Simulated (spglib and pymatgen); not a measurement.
Space group P2₁ (No. 4); a = 8.1809 Å, b = 11.3895 Å, c = 9.4458 Å, α = γ = 90.00°, β = 107.04°

```tsv
atom	site	symmetry	x	y	z
Na	2a	1	0.2292	0.4902	0.4296
Na	2a	1	0.2282	0.0083	0.4291
Nd	2a	1	0.3873	0.2480	0.7812
Nd	2a	1	0.7157	0.0493	0.0494
Nd	2a	1	0.7213	0.4596	0.0509
Nd	2a	1	0.4039	0.2478	0.1708
N	2a	1	0.5613	0.6259	0.0147
Cl	2a	1	0.7675	0.2503	0.2566
Cl	2a	1	0.5065	0.4953	0.3019
Cl	2a	1	0.5065	0.0014	0.3025
Cl	2a	1	0.3623	0.2476	0.4678
Cl	2a	1	0.1116	0.4032	0.1214
Cl	2a	1	0.1083	0.0969	0.1241
Cl	2a	1	0.0960	0.0891	0.6849
Cl	2a	1	0.0997	0.4095	0.6893
Cl	2a	1	0.2526	0.7504	0.1388
O	2a	1	0.5598	0.8772	0.0146
```

### Question
Which lines does a powder of this crystal give with neutron radiation (λ = 1.5401 Å)?

### Answer
Simulated powder pattern, neutron, λ = 1.5401 Å (kinematic, ideal powder, no thermal factors, coherent scattering alone; the 30 strongest lines at most, above 1 %, up to 2θ = 90°):

| 2θ (°) | d (Å) | I/Imax (%) | hkl |
|---|---|---|---|
| 9.78 | 9.031 | 77 | (001) |
| 11.30 | 7.822 | 46 | (100) |
| 26.67 | 3.339 | 23 | (112)+(-1 3 1) |
| 30.70 | 2.909 | 65 | (-1 3 2) |
| 30.73 | 2.906 | 55 | (032) |
| 31.72 | 2.818 | 29 | (-2 0 3) |
| 32.57 | 2.746 | 60 | (-1 2 3) |
| 32.84 | 2.724 | 83 | (230) |
| 33.45 | 2.676 | 44 | (140) |
| 33.64 | 2.661 | 60 | (023) |
| 34.27 | 2.614 | 34 | (-3 0 2) |
| 34.42 | 2.603 | 30 | (202) |
| 35.28 | 2.541 | 100 | (310) |
| 37.83 | 2.376 | 41 | (-3 2 2) |
| 37.97 | 2.367 | 45 | (222) |
| 38.06 | 2.361 | 62 | (-1 0 4) |
| 40.77 | 2.211 | 39 | (-2 4 2) |
| 40.84 | 2.207 | 39 | (142) |
| 45.50 | 1.991 | 41 | (-3 3 3) |
| 54.93 | 1.670 | 28 | (-2 6 2)+(224) |
| 55.00 | 1.668 | 29 | (162) |
| 56.62 | 1.624 | 35 | (-1 6 3) |
| 61.39 | 1.508 | 31 | (520) |
| 63.17 | 1.470 | 27 | (215) |
| 65.07 | 1.432 | 24 | (145) |
| 67.82 | 1.380 | 32 | (370)+(353) |
| 68.86 | 1.362 | 22 | (460) |
| 70.30 | 1.338 | 39 | (-1 6 5) |
| 72.87 | 1.297 | 22 | (443)+(-4 5 5) |
| 78.34 | 1.219 | 37 | (-6 4 3)+(-1 8 4) |

Coordinates from mp-1221346 of the Materials Project (computed, not measured). Analysis: spglib and pymatgen, 0.01 Å.
